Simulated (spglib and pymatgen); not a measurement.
```
YbFe2
1.0
    0.00000     3.56481     3.56481
    3.56481     0.00000     3.56481
    3.56481     3.56481     0.00000
Yb Fe
2 4
Direct
  0.25000   0.25000   0.25000
  0.00000   0.00000   0.00000
  0.62500   0.12500   0.62500
  0.62500   0.62500   0.62500
  0.12500   0.62500   0.62500
  0.62500   0.62500   0.12500
```

Problem. Compute the reciprocal basis b1, b2, b3 (a_i·b_j = 2π δ_ij).

Solution. rows in 1/Å:
```
-0.8813   0.8813   0.8813
 0.8813  -0.8813   0.8813
 0.8813   0.8813  -0.8813
```

Zone volume 2.738 Å⁻³.

Problem. Reduce the Γ-centred 11×11×11 Monkhorst–Pack mesh by symmetry and time reversal: how many points are left?

Solution. 56 of 1331.

The structure is the DFT-relaxed one (GGA, GGA+U or r2SCAN) of Materials Project entry mp-1665. By spglib and pymatgen, symprec 0.01 Å.
